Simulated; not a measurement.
# Sr on Al(110): change of the work function, part 3 of 5

Aim: the work function of Al(110) at several coverages of Sr (longbridge site), and the dipole that each adsorbate carries.

Plane-wave DFT, PBE-D3(BJ), built-in PAW (the session's first sound run).

So far, work function, upper face (eV): step 2 (the clean slab) 4.00; step 3 (46 atoms, coverage 0.111 ML, cell 3x3) 2.79.

## (4) The covered slab, k-mesh 4×5×1, coverage 0.25 ML

System of this step: Sr/Al(110). The cell holds 21 atoms: 20 Al and 1 Sr. Its edges and angles: a = 8.100 Å, b = 5.728 Å, c = 26.201 Å, α = 90.0°, β = 90.0°, γ = 90.0°. Vacuum lies along c.

Another coverage, to see how the dipoles act on each other as their distance changes.

File input.yaml:

```yaml
crystal:
  lattice:
    - [8.1, 0.0, 0.0]
    - [0.0, 5.7275649276, 0.0]
    - [0.0, 0.0, 26.2007404159]
  atoms:
    - { symbol: Al, position: [0.0, 0.0, 0.343501743] }
    - { symbol: Al, position: [0.25, 0.25, 0.3981525356] }
    - { symbol: Al, position: [0.0, 0.0, 0.4506074475] }
    - { symbol: Al, position: [0.25, 0.25, 0.5061580975] }
    - { symbol: Al, position: [0.0, 0.0, 0.556180391] }
    - { symbol: Al, position: [0.0, 0.5, 0.343501743] }
    - { symbol: Al, position: [0.25, 0.75, 0.3981525356] }
    - { symbol: Al, position: [0.0, 0.5, 0.4506074475] }
    - { symbol: Al, position: [0.25, 0.75, 0.5061580975] }
    - { symbol: Al, position: [0.0, 0.5, 0.556180391] }
    - { symbol: Al, position: [0.5, 0.0, 0.343501743] }
    - { symbol: Al, position: [0.75, 0.25, 0.3981525356] }
    - { symbol: Al, position: [0.5, 0.0, 0.4506074475] }
    - { symbol: Al, position: [0.75, 0.25, 0.5061580975] }
    - { symbol: Al, position: [0.5, 0.0, 0.556180391] }
    - { symbol: Al, position: [0.5, 0.5, 0.343501743] }
    - { symbol: Al, position: [0.75, 0.75, 0.3981525356] }
    - { symbol: Al, position: [0.5, 0.5, 0.4506074475] }
    - { symbol: Al, position: [0.75, 0.75, 0.5061580975] }
    - { symbol: Al, position: [0.5, 0.5, 0.556180391] }
    - { symbol: Sr, position: [0.25, 0.0, 0.656498257] }
kpoints:
  mp_grid: { grid: [4, 5, 1] }
hamiltonian:
  xc: pbe
  dispersion: d3bj
scf:
  occupations: { method: fermi_dirac, width: 0.1 }
  convergence: { dr2_threshold: 1.0e-08 }
efield:
  axis: 3
  dipole_correction: true
  ramp_position: 0.97
  ramp_width: 0.06
relax:
  f_tol: 0.02
  max_steps: 60
  constraints: [{ sites: [0, 1, 5, 6, 10, 11, 15, 16] }]
output:
  bader: true
  dos: { projected: true, e_range: [-8, 4] }
  write_potential: true
  write_density: true
  volumetric_format: npy
  elf: true
```

Command:

```console
dft run input.yaml --threads 4 --pin off --max-ram 6144MiB --backend cpu --events-out ev --progress --plain --runs-dir out
```

Numbers of over 12 decimals in the logs are rounded to 6 here.

What it wrote:

```text
[...]
Crystal: 21 atoms, lattice volume = 1215.538 Å³
Basis set: ecut = 420 eV, 23867 PW (Γ), exchange–correlation on 120×80×360 points (8 copies of the dense FFT grid, shifted against one another)
Bands: 56, of which v1, the nominal top of the filled ones, is band 35 counted from 1 (34 counted from 0)
Symmetry: 4 space group operations
[...]
k-points: 9 of 20
[...]
SCF iter   1: F=—  HF=-14293.876685 eV  |F-HF|=—  |Δ(HF+E_count)|=         —  Δρ=2.41e-3  dr2=2.89e0  ethr=1.77e-3  p=0.546 e·Å  D=8.13e-2 V/Å  ΔV_dip=-2.13 eV  dr2_dipole=1.55e0  V_vac-E_F(+/−)=1.86/3.99 eV  ⟨swp⟩=19.2  Hψ=4685  notcnv=0
[...]
SCF iter   9: F=-14293.738510 eV  HF=-14293.738510 eV  |F-HF|=1.19e-8  |Δ(HF+E_count)|=   5.97e-8  Δρ=4.60e-7  dr2=9.78e-9  ethr=1.43e-11  p=0.367 e·Å  D=5.46e-2 V/Å  ΔV_dip=-1.43 eV  dr2_dipole=9.02e-10  V_vac-E_F(+/−)=2.52/3.95 eV  ⟨swp⟩=17.6  Hψ=4387  notcnv=0
SCF 1 converged in 9 iterations: F = -14293.738510 eV  dr2 = 9.78e-9
[...]
relax step   1: F+E_penalty+E_count = -14293.73850995 eV  Δ(F+E_penalty+E_count) = +0.000e0 eV  max|allowed force component| = 8.380e-1 eV/Å  Δτ_max = 0.0000 Å  (9 SCF iters, accepted)
[...]
SCF iter   9: F=-14293.935317 eV  HF=-14293.935317 eV  |F-HF|=6.00e-10  |Δ(HF+E_count)|=   1.44e-8  Δρ=2.28e-7  dr2=2.01e-9  ethr=1.43e-11  p=0.393 e·Å  D=5.85e-2 V/Å  ΔV_dip=-1.53 eV  dr2_dipole=2.19e-11  V_vac-E_F(+/−)=2.41/3.94 eV  ⟨swp⟩=14.3  Hψ=4014  notcnv=0
SCF 2 converged in 9 iterations: F = -14293.935317 eV  dr2 = 2.01e-9
[...]
relax step   2: F+E_penalty+E_count = -14293.93531653 eV  Δ(F+E_penalty+E_count) = -1.968e-1 eV  max|allowed force component| = 7.878e-1 eV/Å  Δτ_max = 0.1967 Å  (9 SCF iters, accepted)
SCF iter   1: F=—  HF=-14294.095614 eV  |F-HF|=—  |Δ(HF+E_count)|=         —  Δρ=1.57e-3  dr2=1.53e-1  ethr=7.61e-4  p=0.393 e·Å  D=5.85e-2 V/Å  ΔV_dip=-1.53 eV  dr2_dipole=1.16e-2  V_vac-E_F(+/−)=2.42/3.96 eV  ⟨swp⟩=8.9  Hψ=2288  notcnv=0
[...]
SCF iter   9: F=-14294.076593 eV  HF=-14294.076593 eV  |F-HF|=6.37e-10  |Δ(HF+E_count)|=   1.57e-8  Δρ=2.21e-7  dr2=1.30e-9  ethr=1.43e-11  p=0.423 e·Å  D=6.30e-2 V/Å  ΔV_dip=-1.65 eV  dr2_dipole=2.35e-10  V_vac-E_F(+/−)=2.29/3.94 eV  ⟨swp⟩=13.1  Hψ=3939  notcnv=0
SCF 3 converged in 9 iterations: F = -14294.076593 eV  dr2 = 1.30e-9
relax step   3: F+E_penalty+E_count = -14294.07659349 eV  Δ(F+E_penalty+E_count) = -1.413e-1 eV  max|allowed force component| = 4.443e-1 eV/Å  Δτ_max = 0.1914 Å  (9 SCF iters, accepted)
[...]
relax step   4: F+E_penalty+E_count = -14294.20520994 eV  Δ(F+E_penalty+E_count) = -1.286e-1 eV  max|allowed force component| = 2.807e-1 eV/Å  Δτ_max = 0.1962 Å  (8 SCF iters, accepted)
[...]
relax step   5: F+E_penalty+E_count = -14294.25904400 eV  Δ(F+E_penalty+E_count) = -5.383e-2 eV  max|allowed force component| = 9.578e-2 eV/Å  Δτ_max = 0.2000 Å  (8 SCF iters, accepted)
[...]
relax step   6: F+E_penalty+E_count = -14294.26806998 eV  Δ(F+E_penalty+E_count) = -9.026e-3 eV  max|allowed force component| = 7.656e-2 eV/Å  Δτ_max = 0.0918 Å  (8 SCF iters, accepted)
SCF iter   1: F=—  HF=-14294.269922 eV  |F-HF|=—  |Δ(HF+E_count)|=         —  Δρ=1.97e-4  dr2=1.74e-3  ethr=4.83e-5  p=0.453 e·Å  D=6.75e-2 V/Å  ΔV_dip=-1.77 eV  dr2_dipole=4.35e-6  V_vac-E_F(+/−)=2.19/3.96 eV  ⟨swp⟩=2.3  Hψ=1118  notcnv=0
[...]
SCF iter   6: F=-14294.269782 eV  HF=-14294.269782 eV  |F-HF|=1.28e-8  |Δ(HF+E_count)|=   5.61e-8  Δρ=4.81e-7  dr2=9.17e-9  ethr=1.43e-11  p=0.453 e·Å  D=6.75e-2 V/Å  ΔV_dip=-1.77 eV  dr2_dipole=1.16e-10  V_vac-E_F(+/−)=2.19/3.96 eV  ⟨swp⟩=12.3  Hψ=4052  notcnv=0
SCF 7 converged in 6 iterations: F = -14294.269782 eV  dr2 = 9.17e-9
relax step   7: F+E_penalty+E_count = -14294.26978189 eV  Δ(F+E_penalty+E_count) = -1.712e-3 eV  max|allowed force component| = 5.474e-3 eV/Å  Δτ_max = 0.0160 Å  (6 SCF iters, accepted)
[...]
SCF converged after 6 iterations
Free energy (F): -14294.269782 eV
[...]
Internal energy: -14293.934039 eV  (E = F + TS)
E sigma→0 (E₀):  -14294.101911 eV
Entropy (-TS):   -0.335743 eV (-15.988 meV/atom)
Fermi energy:    0.318582 eV
Dipole field:    D = 0.067512 V/Å  (p = 0.453511 e·Å, saw-weighted, corrected)
Work function:   Φ+ = 2.1940 eV   Φ− = 3.9629 eV
[...]
--- Forces (eV/Å), atoms counted from 1 ---
  atom   1  Al    -0.01531057     0.00000000     0.19988372
  atom   2  Al    -0.00000000    -0.02063772    -0.21939544
  atom   3  Al    -0.00326548     0.00000000     0.00113198
  atom   4  Al    -0.00000000     0.00547420     0.00067551
  atom   5  Al    -0.00042461     0.00000000     0.00053199
  atom   6  Al     0.05808836     0.00000000     0.33252692
  atom   7  Al    -0.00000000     0.02063772    -0.21939544
  atom   8  Al    -0.00071044     0.00000000     0.00038183
  atom   9  Al     0.00000000    -0.00547420     0.00067551
  atom  10  Al     0.00211152     0.00000000    -0.00056019
  atom  11  Al     0.01531057     0.00000000     0.19988372
  atom  12  Al    -0.00000000     0.05065518    -0.31506302
  atom  13  Al     0.00326548     0.00000000     0.00113198
  atom  14  Al    -0.00000000    -0.00334569    -0.00071147
  atom  15  Al     0.00042461     0.00000000     0.00053199
  atom  16  Al    -0.05808836     0.00000000     0.33252692
  atom  17  Al    -0.00000000    -0.05065518    -0.31506302
  atom  18  Al     0.00071044     0.00000000     0.00038183
  atom  19  Al     0.00000000     0.00334569    -0.00071147
  atom  20  Al    -0.00211152     0.00000000    -0.00056019
  atom  21  Sr     0.00000000     0.00000000     0.00117559
  max |Σ_I F_I| component: 2.08e-5 eV/Å
--- Band table (eV; the first three rows and the last of 9) ---
  k-point 0: bands = [... 31 lower, -0.8359, -0.5343, -0.5302, -0.1056, 0.3804, 0.5733, 0.7340, 0.7369, ... 17 higher]
  k-point 1: bands = [... 31 lower, -0.5685, -0.4930, -0.3551, 0.0157, 0.2236, 0.3403, 0.3788, 0.7097, ... 17 higher]
  k-point 2: bands = [... 31 lower, -0.0560, 0.1171, 0.2108, 0.3202, 0.5480, 0.6776, 0.8496, 0.9225, ... 17 higher]
  k-point 8: bands = [... 31 lower, -0.7122, 0.0364, 0.1249, 0.3577, 0.5240, 0.6073, 0.7852, 1.2053, ... 17 higher]
--- Relaxed structure (7 steps of the walk, 7 accepted, 0 SCFs on fresh bases) ---
  F+E_penalty+E_count = -14294.26978189 eV   max|allowed force component| = 5.474e-3 eV/Å
  atoms:
    - { symbol: Al, position: [0.0, 0.0, 0.343502] }
    - { symbol: Al, position: [0.25, 0.25, 0.398153] }
    - { symbol: Al, position: [-0.00253366, 0.0, 0.449818] }
    - { symbol: Al, position: [0.25, 0.241582, 0.506789] }
    - { symbol: Al, position: [-0.036090, 0.0, 0.553255] }
    - { symbol: Al, position: [0.0, 0.5, 0.343502] }
    - { symbol: Al, position: [0.25, 0.75, 0.398153] }
    - { symbol: Al, position: [0.00734299, 0.5, 0.452919] }
    - { symbol: Al, position: [0.25, 0.758418, 0.506789] }
    - { symbol: Al, position: [0.022880, 0.5, 0.563523] }
    - { symbol: Al, position: [0.5, 0.0, 0.343502] }
    - { symbol: Al, position: [0.75, 0.25, 0.398153] }
    - { symbol: Al, position: [0.502534, 0.0, 0.449818] }
    - { symbol: Al, position: [0.75, 0.269715, 0.503964] }
    - { symbol: Al, position: [0.536090, 0.0, 0.553255] }
    - { symbol: Al, position: [0.5, 0.5, 0.343502] }
    - { symbol: Al, position: [0.75, 0.75, 0.398153] }
    - { symbol: Al, position: [0.492657, 0.5, 0.452919] }
    - { symbol: Al, position: [0.75, 0.730285, 0.503964] }
    - { symbol: Al, position: [0.477120, 0.5, 0.563523] }
    - { symbol: Sr, position: [0.25, 0.0, 0.626198] }
--- Bader charges: 21 sites ---
  site symbol  charge [e]  shift [e]
     0     Al      0.0428     0.0003
     1     Al     -0.0010     0.0000
     2     Al     -0.0804     0.0009
     3     Al     -0.0864     0.0001
     4     Al     -0.2707     0.0010
     5     Al      0.0416     0.0000
     6     Al     -0.0010     0.0000
     7     Al     -0.0301     0.0000
     8     Al     -0.0865     0.0001
     9     Al     -0.1171     0.0001
    10     Al      0.0428     0.0003
    11     Al     -0.0169     0.0000
    12     Al     -0.0804     0.0009
    13     Al     -0.0474     0.0004
    14     Al     -0.2707     0.0010
    15     Al      0.0416     0.0000
    16     Al     -0.0168     0.0000
    17     Al     -0.0301     0.0000
    18     Al     -0.0474     0.0004
    19     Al     -0.1171     0.0001
    20     Sr      1.1311     0.0000
  estimated error of the sums over rays = 4.1e-4 e
```

The job ended after 2.9 min (4 threads of Arm Neoverse V1, shared host; peak memory 2 GiB; 12 min of CPU time).

Step by step:

| step | energy less that of the first step (eV) | largest force component (eV/Å) |
| --- | --- | --- |
| 1 | 0.0000 | 0.8380 |
| 2 | -0.1968 | 0.7878 |
| 3 | -0.3381 | 0.4443 |
| 4 | -0.4667 | 0.2807 |
| 5 | -0.5205 | 0.0958 |
| 6 | -0.5296 | 0.0766 |
| 7 | -0.5313 | 0.0055 |

Forces are held to the 4 operations that the run works with; a distortion that breaks them can't arise in this run.

The atoms that moved most (Å):

| atom | dx | dy | dz | length |
| --- | --- | --- | --- | --- |
| Sr21 | 0.000 | 0.000 | -0.794 | 0.794 |
| Al15 | 0.292 | 0.000 | -0.077 | 0.302 |
| Al5 | -0.292 | 0.000 | -0.077 | 0.302 |
| Al20 | -0.185 | 0.000 | 0.192 | 0.267 |
| Al10 | 0.185 | 0.000 | 0.192 | 0.267 |
| Al14 | 0.000 | 0.113 | -0.057 | 0.127 |
| Al19 | 0.000 | -0.113 | -0.057 | 0.127 |
| Al18 | -0.059 | 0.000 | 0.061 | 0.085 |

Final coordinates:

```
Al Sr
1.0
     8.10000    0.00000    0.00000
     0.00000    5.72756    0.00000
     0.00000    0.00000   26.20074
Al Sr
20 1
Direct
  0.00000 0.00000 0.34350
  0.25000 0.25000 0.39815
  0.99747 0.00000 0.44982
  0.25000 0.24158 0.50679
  0.96391 0.00000 0.55325
  0.00000 0.50000 0.34350
  0.25000 0.75000 0.39815
  0.00734 0.50000 0.45292
  0.25000 0.75842 0.50679
  0.02288 0.50000 0.56352
  0.50000 0.00000 0.34350
  0.75000 0.25000 0.39815
  0.50253 0.00000 0.44982
  0.75000 0.26971 0.50396
  0.53609 0.00000 0.55325
  0.50000 0.50000 0.34350
  0.75000 0.75000 0.39815
  0.49266 0.50000 0.45292
  0.75000 0.73029 0.50396
  0.47712 0.50000 0.56352
  0.25000 0.00000 0.62620
```

Numbers from this step:

```yaml
energy_at_zero_smearing: -14294.1019 eV
work_function_upper_face: 2.194 eV
work_function_lower_face: 3.963 eV
dipole_along_the_normal: 0.4535 e·Å
step_between_the_vacuum_levels: -1.769 eV
```

The density of states has structure finer than the step of the table below, so its rows give means over 0.5 eV, whole bins alone (the curve runs from -8 to 1.98 eV). Peaks (eV: height): -2.08: 21.3, -0.21: 21.4, 0.27: 18.0, 0.45: 18.9, 0.90: 17.3, 1.11: 18.7, 1.71: 16.8.

Density of states against energy, zero at the Fermi level; means over each step:

| energy (eV) | density of states (states/eV a cell) |
| --- | --- |
| -7.5 | 3.67 |
| -7.0 | 3.84 |
| -6.5 | 4.85 |
| -6.0 | 5.60 |
| -5.5 | 7.35 |
| -5.0 | 5.45 |
| -4.5 | 6.19 |
| -4.0 | 7.31 |
| -3.5 | 7.62 |
| -3.0 | 6.07 |
| -2.5 | 10.3 |
| -2.0 | 9.46 |
| -1.5 | 7.80 |
| -1.0 | 10.9 |
| -0.5 | 6.21 |
| 0.0 | 10.0 |
| 0.5 | 13.6 |
| 1.0 | 12.3 |
| 1.5 | 12.1 |

Projected DOS per atom over height of the atomic layer and energy from the Fermi level. Layers: Al4 Al4 Al4 Al4 Al4 Sr from below.

Values in states/eV, 22 rows by 6 columns, each cell a mean:
```
0.632 0.427 0.443 0.407 0.578 0.182
0.595 0.373 0.396 0.336 0.488 0.699
0.579 0.505 0.444 0.463 0.599 0.837
0.716 0.543 0.533 0.551 0.767 0.575
0.550 0.299 0.322 0.324 0.593 0.231
0.378 0.232 0.178 0.267 0.477 0.148
0.558 0.387 0.399 0.439 0.623 0.186
0.512 0.370 0.426 0.400 0.526 0.089
0.378 0.268 0.296 0.256 0.415 0.036
0.636 0.516 0.502 0.498 0.701 0.074
0.388 0.354 0.318 0.337 0.432 0.067
0.392 0.344 0.277 0.340 0.442 0.089
0.371 0.376 0.310 0.370 0.397 0.067
0.249 0.317 0.332 0.318 0.276 0.015
0.292 0.307 0.260 0.302 0.315 0.031
0.276 0.281 0.304 0.280 0.286 0.028
0.320 0.430 0.349 0.433 0.340 0.044
0.245 0.303 0.235 0.305 0.245 0.035
0.186 0.306 0.231 0.313 0.199 0.039
0.152 0.224 0.230 0.229 0.157 0.015
0.143 0.200 0.207 0.203 0.151 0.013
0.148 0.266 0.324 0.271 0.156 0.017
```
Columns: height of the atomic layer (Å) from 9 to 16.4 (not evenly spaced); rows upwards: energy from the Fermi level (eV) from -7.96 to 1.95.

Electrostatic potential energy in the ca plane at fractional y = 0.000, with atoms of Al and Sr within 0.2 Å of it. With pseudopotentials it is smooth inside the atoms' cores, unlike the true potential.

Ten even steps from '0' (-19 eV) to '9' (4 eV), each cell a mean:
```
85024126730441375036406899999999999999999999
86300157862002576113116999999999999999999999
98754678886446888521148999999999999999999999
99888888888888888766689999999999999999999999
99999988888999888888899999999999999999999999
99999988788999888899999999999999999999999999
99999888888899888887889999999999999999999999
99877788887777888643468999999999999999999999
97521368874114787301027999999999999999999999
85112037740220476135306899999999999999999999
84046216731551266125316899999999999999999999
85024126740331377311137888889999999999999999
86300157862002688743467766778899999999999999
98754678886556888888776422467889999999999999
99988888888888888899863000046788999999999999
99999988888999877899850000016788999999999999
99999988788999877889850000015788999999999999
99999888888898888899861000036788999999999999
99876788887777888888875100257889999999999999
97521368874224788876677655678889999999999999
85112037750111477521257888888999999999999999
84046216731551276113116899999999999999999999
```
Columns run along c (16.0 Å, from fractional 0.29 to 0.90 of the cell; values clipped at the 3rd and 97th percentile), rows up along a (8.1 Å). Atoms in or near the plane, at fractional coordinates: Al at (0.34, 0.00), Al at (0.45, 0.00), Al at (0.55, 0.96), Al at (0.34, 0.50), Al at (0.45, 0.50), Al at (0.55, 0.54), Sr at (0.63, 0.25).

ELF in the ca plane at fractional y = 0.000, with atoms of Al and Sr within 0.2 Å of it. It is the smooth field of the valence electrons, not physical close to the nuclei.

Ten even steps from '0' (0.00) to '9' (0.89), each cell a mean:
```
99522156772012777314269985310000000000000000
89743576775225777511169975310000000000000000
67777776666555667754477753210000000000000000
34556666655444455666655421000000000000000000
01234566554333344555432110000000000000000000
01123456554322334554432100000000000000000000
12345566654433345666543211000000000000000000
46677766666555556776666542100000000000000000
78865676776435777621268875210000000000000000
99621266773003777413259985310000000000000000
99535046761121677313169974210000000000000000
99522156772112676532489631000000000000000000
89743576775225766666775211100000000000000000
67777776666556666666532467520000000000000000
34455666655445566665215899962000000000000000
01223566653334567654128845983000000000000000
01123466643333567753128723984000000000000000
12344566654334566664217978983000000000000000
46666776665555666665423689841000000000000000
78865676676446666667753234310000000000000000
99621266774113666654687421000000000000000000
99535046761121677411279852100000000000000000
```
Columns run along c (16.0 Å, from fractional 0.29 to 0.90 of the cell), rows up along a (8.1 Å). Atoms in or near the plane, at fractional coordinates: Al at (0.34, 0.00), Al at (0.45, 0.00), Al at (0.55, 0.96), Al at (0.34, 0.50), Al at (0.45, 0.50), Al at (0.55, 0.54), Sr at (0.63, 0.25).

Valence density in the ca plane at fractional y = 0.000, with atoms of Al and Sr within 0.2 Å of it. It is the smooth field of the valence electrons, not physical close to the nuclei.

Ten steps, logarithmic in the rise over the least value, from '0' (0.0 e/Å³) to '9' (2.5 e/Å³), each cell a mean:
```
34433344454334555432344321100000000000000000
23444444454444555443344321000000000000000000
12344444444444445544443211000000000000000000
12234444444444444444432110000000000000000000
01223444444333444444322100000000000000000000
01223344444333444444322100000000000000000000
11233444444444444444332110000000000000000000
12334444444444444554433210000000000000000000
23444444444444445543343211000000000000000000
23433444454334555433344321000000000000000000
34432344444223555433344321100000000000000000
34433344454334444444444332100000000000000000
23444444444444444444444443210000000000000000
12344444444444444444444666531000000000000000
12233444444444444444346899852100000000000000
01223344444334444443348999973100000000000000
01223344444334444443358999973100000000000000
11233444444444444443347999963100000000000000
12334444444444444444445788642000000000000000
23444444444444444444444455421000000000000000
23433444454334444444444332110000000000000000
34432344444223454433344322100000000000000000
```
Columns run along c (16.0 Å, from fractional 0.29 to 0.90 of the cell), rows up along a (8.1 Å). Atoms in or near the plane, at fractional coordinates: Al at (0.34, 0.00), Al at (0.45, 0.00), Al at (0.55, 0.96), Al at (0.34, 0.50), Al at (0.45, 0.50), Al at (0.55, 0.54), Sr at (0.63, 0.25).

The relaxation took 7 steps and lowered the energy by 0.53 eV; the largest force on the free atoms ends at 0.0055 eV/Å.

By hand: a sheet of dipoles makes a step −p/(ε₀A) in the electron's potential. With e/ε₀ = 180.95 V·Å, p = 0.4535 e·Å and A = 46.39 Å², that is −180.95 × (0.4535) / 46.39 = -1.769 eV, and the two vacuum levels of the run differ by -1.769 eV.

The covered face has 2.19 eV, -1.81 eV against the clean one; the bare back face has moved by -0.04 eV, a measure of how thin the slab is.

[end of part 3 of 5]

[Logs are printed without paths, hosts, clocks, repeated set-up lines and the standing remarks that a program may print on its own settings, such as how far it seeks lower states.]

[Hosts, paths, dates, database ids (printed as entryN), source tags and the programs' standing remarks are cut or masked in the printed files.]

[Maps of the electrostatic potential energy from the program leave out the sawtooth potential of an applied field or a dipole correction, so their vacuum need not be flat; planar profiles and work functions include it.]

[The density of states shown here was stored with 400 of the rows of the run's finer table, so its peaks can read low, often by over a quarter, or be missed, and its means over a window can be off by a tenth or more.]
